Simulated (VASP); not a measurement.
# Lattice of Li2Pd across functionals and dispersion corrections, part 2 of 3

How close do the usual functionals, with and without dispersion, come to the cell of Li2Pd? The start is a cell from a database of measured crystal structures.

VASP 6.6.1, plane waves and PAW; the level of theory is named at each step.

Still holding for the runs below: The k-mesh is coarse for a metal.

So far. Step 2 (Relaxation with LDA): It ends with forces that vanish by symmetry and a pressure of -0.01 GPa. The volume lies -6.6 % from that of the database's start, which holds the thermal and zero-point expansion of its experiment. LDA is known to overbind. The conventional cell has a = 4.199 and c = 2.572 Å.

### 3. Relaxation with PBEsol

This step: PBEsol; plane waves and PAW (Li_sv, Pd) (VASP 6.6.1).

PBEsol restores the gradient expansion of exchange and is tuned for the cells of solids.

Contents of INCAR:

```
SYSTEM = Li2Pd
PREC = Accurate
ENCUT = 700
EDIFF = 1E-06
NELM = 100
ISMEAR = -1
SIGMA = 0.05
LREAL = .FALSE.
ALGO = Normal
GGA = PS
NBANDS = 14
LASPH = .TRUE.
LORBIT = 11
LWAVE = .FALSE.
LCHARG = .FALSE.
KPAR = 4
IBRION = 2
NSW = 60
ISIF = 3
EDIFFG = -0.01
```

Contents of POSCAR:

```
Li2Pd
1.0
    4.2220000000      0.0000000000      0.0000000000
   -2.1110000000      3.6563592548      0.0000000000
    0.0000000000      0.0000000000      2.7240000000
Li Pd
2 1
Direct
    0.3333333333      0.6666666667      0.5000000000
    0.6666666667      0.3333333333      0.5000000000
    0.0000000000      0.0000000000      0.0000000000
```

Contents of KPOINTS:

```
Automatic mesh
0
Gamma
5 5 7
0 0 0
```

Potentials, in the order of the species: Li_sv and Pd (PBE family, release 64).

Started as:

```console
mpirun -np 4 vasp_std
```

Log:

```text
[banner, memory and clock lines left out]
running    4 mpi-ranks, on    1 nodes
 distrk:  each k-point on    1 cores,    4 groups
 distr:  one band on    1 cores,    1 groups

 POSCAR found type information on POSCAR LiPd
 POSCAR found :  2 types and       3 ions
 [... a notice as in an earlier step ...]

 LDA part: xc-table for (Slater+PW92), standard interpolation
 POSCAR, INCAR and KPOINTS ok, starting setup
 FFT: planning ... GRIDC
 FFT: planning ... GRID_SOFT
 FFT: planning ... GRID
 WAVECAR not read
 entering main loop
       N       E                     dE             d eps       ncg     rms          rms(c)
DAV:   1     0.849827582318E+02    0.84983E+02   -0.83817E+03   560   0.142E+03
DAV:   2    -0.355239867739E+01   -0.88535E+02   -0.80133E+02   626   0.279E+02
DAV:   3    -0.111189928845E+02   -0.75666E+01   -0.74125E+01  1066   0.547E+01
DAV:   4    -0.112568234206E+02   -0.13783E+00   -0.13700E+00   634   0.996E+00
DAV:   5    -0.112600171924E+02   -0.31938E-02   -0.31929E-02   848   0.117E+00    0.553E+00
DAV:   6    -0.110394347065E+02    0.22058E+00   -0.26484E+00   620   0.149E+01    0.253E+00
DAV:   7    -0.108482635914E+02    0.19117E+00   -0.44061E-01   608   0.655E+00    0.756E-01
DAV:   8    -0.108385905217E+02    0.96731E-02   -0.22252E-02   782   0.968E-01    0.391E-01
DAV:   9    -0.108369320436E+02    0.16585E-02   -0.92256E-03   722   0.843E-01    0.781E-02
DAV:  10    -0.108369968779E+02   -0.64834E-04   -0.23433E-04   720   0.149E-01    0.295E-02
DAV:  11    -0.108369968674E+02    0.10582E-07   -0.61171E-05   692   0.681E-02    0.463E-03
DAV:  12    -0.108369965475E+02    0.31989E-06   -0.16238E-06   600   0.123E-02
   1 F= -.10836997E+02 E0= -.10830979E+02  d E =-.108370E+02
 curvature:   0.00 expect dE= 0.000E+00 dE for cont linesearch  0.000E+00
 trial: gam= 0.00000 g(F)=  0.953E-47 g(S)=  0.230E-01 ort = 0.000E+00 (trialstep = 0.100E+01)
 search vector abs. value=  0.230E-01
 bond charge predicted
       N       E                     dE             d eps       ncg     rms          rms(c)
DAV:   1    -0.109656219323E+02   -0.12863E+00   -0.21301E+00   584   0.144E+01    0.242E+00
DAV:   2    -0.109001997423E+02    0.65422E-01   -0.65670E-01   644   0.802E+00    0.150E+00
DAV:   3    -0.108579423975E+02    0.42257E-01   -0.96780E-02   614   0.310E+00    0.460E-01
DAV:   4    -0.108551479449E+02    0.27945E-02   -0.70165E-03   728   0.555E-01    0.113E-01
DAV:   5    -0.108551748315E+02   -0.26887E-04   -0.14994E-03   730   0.304E-01    0.558E-02
DAV:   6    -0.108551806272E+02   -0.57957E-05   -0.64537E-05   730   0.820E-02    0.154E-02
DAV:   7    -0.108551842067E+02   -0.35795E-05   -0.90606E-06   812   0.199E-02    0.386E-03
DAV:   8    -0.108551838130E+02    0.39372E-06   -0.21479E-07   388   0.493E-03
   2 F= -.10855184E+02 E0= -.10849511E+02  d E =-.181873E-01
[...]
3 F= -.10862217E+02 E0= -.10857932E+02  d E =-.252200E-01
[...]
4 F= -.10862303E+02 E0= -.10858309E+02  d E =-.253068E-01
[...]
5 F= -.10867832E+02 E0= -.10865465E+02  d E =-.552881E-02
[...]
6 F= -.10868347E+02 E0= -.10866334E+02  d E =-.604363E-02
[...]
7 F= -.10869845E+02 E0= -.10867638E+02  d E =-.149779E-02
 trial-energy change:   -0.001498  1 .order   -0.001525   -0.003392    0.000343
 step:   1.1754(harm=  1.1803)  dis= 0.00000  next Energy=   -10.869861 (dE=-0.151E-02)
 bond charge predicted
       N       E                     dE             d eps       ncg     rms          rms(c)
DAV:   1    -0.108702660801E+02   -0.42192E-03   -0.44350E-03   560   0.668E-01    0.141E-01
DAV:   2    -0.108699791447E+02    0.28694E-03   -0.25998E-03   620   0.486E-01    0.804E-02
DAV:   3    -0.108698597078E+02    0.11944E-03   -0.32703E-04   590   0.175E-01    0.218E-02
DAV:   4    -0.108698569189E+02    0.27889E-05   -0.15886E-05   818   0.250E-02    0.272E-03
DAV:   5    -0.108698566808E+02    0.23809E-06   -0.25565E-06   546   0.124E-02
   8 F= -.10869857E+02 E0= -.10867671E+02  d E =-.150975E-02
 curvature:  -0.60 expect dE=-0.527E-05 dE for cont linesearch -0.618E-06
 trial: gam=-0.00873 g(F)=  0.946E-48 g(S)=  0.874E-05 ort = 0.523E-04 (trialstep = 0.127E+01)
 search vector abs. value=  0.803E-05
 reached required accuracy - stopping structural energy minimisation
```

Run time: 17 s. Hardware: 4 MPI ranks of Intel Xeon 6975P-C (Granite Rapids), shared host; peak memory 0.76 GiB; 58 s of CPU time.

Parts of OUTCAR (step 3):

```text
The static configuration has the point symmetry D_6h.

 Found     20 irreducible k-points:

   NELECT =      16.0000    total number of electrons

 E-fermi :   4.7761

 k-point     1 :       0.0000    0.0000    0.0000
  band No.  band energies     occupation
    ...
      4       0.5513      2.00000
      5       1.5516      2.00000
      6       1.5516      2.00000
      7       3.6662      2.00000
      8       3.6662      2.00000
      9       8.4349      0.00000
     10       8.4349      0.00000
     11       9.9669      0.00000
     12       9.9669      0.00000
     13      13.5466      0.00000
    ...

 k-point     2 :       0.2000    0.0000    0.0000
  band No.  band energies     occupation
    ...
      4       0.6852      2.00000
      5       1.5671      2.00000
      6       1.7616      2.00000
      7       3.6447      2.00000
      8       3.6619      2.00000
      9       6.2008      0.00000
     10       6.8479      0.00000
     11      11.1000      0.00000
     12      12.0955      0.00000
     13      14.3710      0.00000
    ...

  Total        0.0149762      0.0149762     -0.0097282      0.0000000      0.0000000     -0.0000000
  in kB        0.5834623      0.5834623     -0.3790040      0.0000000      0.0000000     -0.0000000
  external PRESSURE =       0.2626402 kB  Pullay stress =       0.0000000 kB

  energy-cutoff  :      700.00
  volume of cell :       41.12
      direct lattice vectors                 reciprocal lattice vectors
     4.271412041 -0.000000000  0.000000000     0.234114618  0.135166138  0.000000000
    -2.135706021  3.699151338 -0.000000000     0.000000000  0.270332276  0.000000000
    -0.000000000 -0.000000000  2.602709009    -0.000000000  0.000000000  0.384215061

 POSITION                                       TOTAL-FORCE (eV/Angst)
 -----------------------------------------------------------------------------------
     -0.00000      2.46610      1.30135        -0.000000     -0.000000     -0.000000
      2.13571      1.23305      1.30135         0.000000     -0.000000      0.000000
      0.00000     -0.00000      2.60271         0.000000      0.000000      0.000000
 -----------------------------------------------------------------------------------
    total drift:                                0.000000      0.000000     -0.000000

  FREE ENERGIE OF THE ION-ELECTRON SYSTEM (eV)
  ---------------------------------------------------
  free  energy   TOTEN  =       -10.8698566808 eV

  energy  without entropy=      -10.8654857484  energy(sigma->0) =      -10.86767121

 total charge
# of ion       s       p       d       tot
------------------------------------------
    1        2.040   0.071   0.000   2.110
    2        2.040   0.071   0.000   2.110
    3        0.574   0.299   8.580   9.452
--------------------------------------------------
tot          4.653   0.440   8.580  13.673

[... 8 parts as in an earlier step ...]

[... 5 further parts left out ...]
```

The PAW data sets were made with PBE, which is usual practice but a small mismatch for other functionals.

The steps of the relaxation:

```
step  energy less that of the first step (eV)  largest force (eV/Å)  pressure (GPa)  volume (Å³)
   1                                   0.0000                0.0000           -1.77        42.05
   2                                  -0.0182                0.0000           -0.47        41.11
   3                                  -0.0252                0.0000            0.92        40.25
   4                                  -0.0253                0.0000            1.10        40.14
   5                                  -0.0308                0.0000            0.90        40.47
   6                                  -0.0313                0.0000            0.87        40.59
   7                                  -0.0328                0.0000           -0.08        41.18
   8                                  -0.0329                0.0000            0.03        41.12
```

```
conventional cell, symmetrised  before  after  change
                         a (Å)   4.222  4.271  +1.2 %
                         b (Å)   4.222  4.271  +1.2 %
                         c (Å)   2.724  2.603  -4.5 %
              volume (Å³/atom)   14.02  13.71  -2.2 %
```

Final coordinates:

```cif
data_structure
_symmetry_space_group_name_H-M 'P 1'
_symmetry_Int_Tables_number 1
_cell_length_a 4.2714
_cell_length_b 4.2714
_cell_length_c 2.6027
_cell_angle_alpha 90.000
_cell_angle_beta 90.000
_cell_angle_gamma 120.000
_cell_volume 41.12
loop_
_atom_site_label
_atom_site_type_symbol
_atom_site_fract_x
_atom_site_fract_y
_atom_site_fract_z
_atom_site_occupancy
Li1 Li 0.33333 0.66667 0.50000 1
Li2 Li 0.66667 0.33333 0.50000 1
Pd3 Pd 0.00000 0.00000 0.00000 1
```

Numbers from this step:

```yaml
free_energy_toten: -10.87 eV
energy_at_zero_smearing: -10.87 eV
fermi_energy: 4.776 eV
pressure: 0.02626 GPa
scf_cycles_over_all_ionic_steps: 59
```

It ends at 13.71 Å³/atom, -2.2 % from the start, with 0.03 GPa left. The conventional cell has a = 4.271 and c = 2.603 Å.

### 4. Relaxation with r2SCAN

This step: r2SCAN; plane waves and PAW (Li_sv, Pd) (VASP 6.6.1).

r2SCAN adds the kinetic-energy density, costs more than a GGA and is run with LASPH.

Edit INCAR of step 3 so:

```diff
@@ -9,5 +9,5 @@
 ALGO = Normal
-GGA = PS
+METAGGA = R2SCAN
+LASPH = .TRUE.
 NBANDS = 14
-LASPH = .TRUE.
 LORBIT = 11
```

POSCAR is that of step 3.

KPOINTS is that of step 3.

Started as:

```console
mpirun -np 4 vasp_std
```

Log:

```text
[banner, memory and clock lines left out]
running    4 mpi-ranks, on    1 nodes
[...]
[... a notice as in an earlier step ...]

 LDA part: xc-table for (None), standard interpolation
 POSCAR, INCAR and KPOINTS ok, starting setup
[...]
entering main loop
       N       E                     dE             d eps       ncg     rms          rms(c)
DAV:   1     0.677116763844E+02    0.67712E+02   -0.86326E+03   560   0.147E+03
DAV:   2    -0.244634288192E+02   -0.92175E+02   -0.83387E+02   620   0.289E+02
DAV:   3    -0.328686444755E+02   -0.84052E+01   -0.82199E+01  1060   0.581E+01
DAV:   4    -0.330377403088E+02   -0.16910E+00   -0.16780E+00   676   0.112E+01
[...]
DAV:  14    -0.287448495418E+02   -0.49834E-05   -0.88901E-07   536   0.639E-03    0.190E-03
DAV:  15    -0.287448300862E+02    0.19456E-04   -0.14694E-07   346   0.357E-03    0.701E-04
DAV:  16    -0.287448301717E+02   -0.85459E-07   -0.59035E-08   328   0.203E-03
   1 F= -.28744830E+02 E0= -.28739333E+02  d E =-.287448E+02
[... from here on, the cycles between the ionic steps are left out ...]
   2 F= -.28758982E+02 E0= -.28754029E+02  d E =-.141517E-01
   3 F= -.28761247E+02 E0= -.28759588E+02  d E =-.164169E-01
   4 F= -.28769341E+02 E0= -.28766323E+02  d E =-.245106E-01
   5 F= -.28769917E+02 E0= -.28767817E+02  d E =-.250865E-01
   6 F= -.28770083E+02 E0= -.28767760E+02  d E =-.252527E-01
   7 F= -.28774790E+02 E0= -.28773090E+02  d E =-.470723E-02
   8 F= -.28774811E+02 E0= -.28773118E+02  d E =-.472769E-02
   9 F= -.28775781E+02 E0= -.28773948E+02  d E =-.969956E-03
  10 F= -.28775794E+02 E0= -.28773987E+02  d E =-.982947E-03
[...]
reached required accuracy - stopping structural energy minimisation
```

Run time: 75 s. Hardware: 4 MPI ranks; peak memory 0.79 GiB.

OUTCAR, selected parts (step 4):

```text
  Total        0.0033034      0.0033034     -0.0285746      0.0000000     -0.0000000      0.0000000
  in kB        0.1266565      0.1266565     -1.0955941      0.0000000     -0.0000000      0.0000000
  external PRESSURE =      -0.2807604 kB  Pullay stress =       0.0000000 kB

 POSITION                                       TOTAL-FORCE (eV/Angst)
 -----------------------------------------------------------------------------------
     -0.00000      2.47986      1.30769         0.000000     -0.000000      0.000000
      2.14762      1.23993      1.30769        -0.000000     -0.000000      0.000000
      0.00000      0.00000     -0.00000         0.000000      0.000000      0.000000
 -----------------------------------------------------------------------------------
    total drift:                                0.000000      0.000000     -0.000000

  FREE ENERGIE OF THE ION-ELECTRON SYSTEM (eV)
  ---------------------------------------------------
  free  energy   TOTEN  =       -28.7757935180 eV

  energy  without entropy=      -28.7721810038  energy(sigma->0) =      -28.77398726

[... 2 parts as in an earlier step ...]

[... 2 further parts left out ...]
[key lines of the parts left out:]
E-fermi :   4.7775
```

Step by step:

```
step  energy less that of the first step (eV)  largest force (eV/Å)  pressure (GPa)  volume (Å³)
   1                                   0.0000                0.0000           -0.91        42.05
   2                                  -0.0142                0.0000           -0.15        41.56
   3                                  -0.0164                0.0000            2.59        40.28
   4                                  -0.0245                0.0000            0.87        41.00
   5                                  -0.0251                0.0000            1.46        40.76
   6                                  -0.0253                0.0000            1.28        40.83
   7                                  -0.0300                0.0000            0.59        41.44
   8                                  -0.0300                0.0000            0.57        41.46
   9                                  -0.0310                0.0000           -0.12        41.84
  10                                  -0.0310                0.0000           -0.03        41.79
```

```
conventional cell, symmetrised  before  after  change
                         a (Å)   4.222  4.295  +1.7 %
                         b (Å)   4.222  4.295  +1.7 %
                         c (Å)   2.724  2.615  -4.0 %
              volume (Å³/atom)   14.02  13.93  -0.6 %
```

Final coordinates:

```xyz
3
Lattice="4.2952 0.0000 0.0000 -2.1476 3.7198 0.0000 0.0000 0.0000 2.6154" Properties=species:S:1:pos:R:3 pbc="T T T"
Li    0.0000    2.4799    1.3077
Li    2.1476    1.2399    1.3077
Pd    0.0000    0.0000    0.0000
```

It ends at 13.93 Å³/atom, -0.6 % from the start, with -0.03 GPa left. The conventional cell has a = 4.295 and c = 2.615 Å.

### 5. Relaxation with r2SCAN + rVV10

This step: r2SCAN with rVV10; plane waves and PAW (Li_sv, Pd) (VASP 6.6.1).

LUSE_VDW switches on a nonlocal correlation term for dispersion.

Edit INCAR of step 4 so:

```diff
@@ -10,2 +10,6 @@
 METAGGA = R2SCAN
+LUSE_VDW = .TRUE.
+IVDW_NL = 2
+BPARAM = 11.95
+CPARAM = 0.0093
 LASPH = .TRUE.
```

POSCAR is that of step 4.

KPOINTS is that of step 4.

Started as:

```console
mpirun -np 4 vasp_std
```

Log:

```text
[banner, memory and clock lines left out]
running    4 mpi-ranks, on    1 nodes
[...]
|                                                                             |
|               ----> ADVICE to this user running VASP <----                  |
|                                                                             |
|     You have switched on vdW-DFT.                                           |
|     This routine was written and supplied by Jiri Klimes. We recommend      |
|     that you carefully read and cite the following publications:            |
|       J. Klimes, D.R. Bowler, A. Michelides                                 |
|          J. Phys.: Cond Matt. 22 022201 (2010)                              |
|       J. Klimes, D.R. Bowler, A. Michelides                                 |
|          Phys. Rev. B. 83, 195131 (2011)                                    |
|     and references therein.                                                 |
|                                                                             |

[...]
DAV:  18    -0.282148681429E+02   -0.23291E-06   -0.24950E-09   304   0.363E-04
Total rVV10 correction in eV:      0.5297187    20.0311784
Total rVV10 correction in eV:      0.5297187    20.0311784
Total rVV10 correction in eV:      0.5297187    20.0311784
Total rVV10 correction in eV:      0.5297187    20.0311784
Total rVV10 correction in eV:      0.5297187    20.0311784
Total rVV10 correction in eV:      0.5297187    20.0311784
Total rVV10 correction in eV:      0.5297187    20.0311784
Total rVV10 correction in eV:      0.5297187    20.0311784
   1 F= -.28214868E+02 E0= -.28209345E+02  d E =-.282149E+02
[... from here on, the cycles between the ionic steps are left out ...]
   2 F= -.28232562E+02 E0= -.28227625E+02  d E =-.176942E-01
   3 F= -.28236615E+02 E0= -.28234782E+02  d E =-.217469E-01
   4 F= -.28240673E+02 E0= -.28237527E+02  d E =-.258045E-01
   5 F= -.28240768E+02 E0= -.28237912E+02  d E =-.259004E-01
   6 F= -.28246677E+02 E0= -.28244922E+02  d E =-.590888E-02
   7 F= -.28246783E+02 E0= -.28245063E+02  d E =-.601437E-02
   8 F= -.28248436E+02 E0= -.28246595E+02  d E =-.165284E-02
   9 F= -.28248429E+02 E0= -.28246601E+02  d E =-.164629E-02
  10 F= -.28248420E+02 E0= -.28246597E+02  d E =-.163692E-02
[...]
reached required accuracy - stopping structural energy minimisation
```

The job ended after 5.5 min (4 MPI ranks; peak memory 1.3 GiB; 19 min of CPU time).

Parts of OUTCAR (step 5):

```text
  Total        0.0205683      0.0205683     -0.0195541      0.0000000      0.0000000      0.0000000
  in kB        0.7973018      0.7973018     -0.7579875      0.0000000      0.0000000      0.0000000
  external PRESSURE =       0.2788721 kB  Pullay stress =       0.0000000 kB

 POSITION                                       TOTAL-FORCE (eV/Angst)
 -----------------------------------------------------------------------------------
     -0.00000      2.46927      1.30456        -0.000000      0.000000     -0.000000
      2.13845      1.23464      1.30456         0.000000     -0.000000      0.000000
      0.00000      0.00000      0.00000         0.000000     -0.000000      0.000000
 -----------------------------------------------------------------------------------
    total drift:                                0.000000      0.000000     -0.000000

  FREE ENERGIE OF THE ION-ELECTRON SYSTEM (eV)
  ---------------------------------------------------
  free  energy   TOTEN  =       -28.2484197906 eV

  energy  without entropy=      -28.2447741429  energy(sigma->0) =      -28.24659697

[... 2 parts as in an earlier step ...]

[... 2 further parts left out ...]
[key lines of the parts left out:]
E-fermi :   4.8429
```

Relaxation path:

```
step  energy less that of the first step (eV)  largest force (eV/Å)  pressure (GPa)  volume (Å³)
   1                                   0.0000                0.0000           -1.53        42.05
   2                                  -0.0177                0.0000           -0.34        41.24
   3                                  -0.0217                0.0000            2.39        39.86
   4                                  -0.0258                0.0000            1.09        40.49
   5                                  -0.0259                0.0000            1.30        40.39
   6                                  -0.0318                0.0000            0.87        40.83
   7                                  -0.0319                0.0000            0.83        40.87
   8                                  -0.0336                0.0000           -0.07        41.39
   9                                  -0.0336                0.0000            0.00        41.35
  10                                  -0.0336                0.0000            0.03        41.33
```

```
conventional cell, symmetrised  before  after  change
                         a (Å)   4.222  4.277  +1.3 %
                         b (Å)   4.222  4.277  +1.3 %
                         c (Å)   2.724  2.609  -4.2 %
              volume (Å³/atom)   14.02  13.78  -1.7 %
```

The relaxed structure:

```xyz
3
Lattice="4.2769 0.0000 0.0000 -2.1385 3.7039 0.0000 0.0000 0.0000 2.6091" Properties=species:S:1:pos:R:3 pbc="T T T"
Li    0.0000    2.4693    1.3046
Li    2.1385    1.2346    1.3046
Pd    0.0000    0.0000    0.0000
```

It ends at 13.78 Å³/atom, -1.7 % from the start, with 0.03 GPa left. The conventional cell has a = 4.277 and c = 2.609 Å. Against plain r2SCAN, the dispersion term moves a by -0.4 % and c by -0.2 %.

(Continued in part 3 of 3.)

[Lines on the potential files, build, host, timing and source positions are cut from VASP's logs without a mark.]

[Logs are printed without paths, hosts, clocks, repeated set-up lines and the standing remarks that a program may print on its own settings, such as how far it seeks lower states.]

[Hosts, paths, dates, database ids (printed as entryN), source tags and the programs' standing remarks are cut or masked in the printed files.]

[A measured line is paired with the nearest computed mode of its activity, which favours agreement.]

[In band tables of VASP the shares of atoms and orbitals are scaled to a sum of 1 inside the atoms' spheres.]
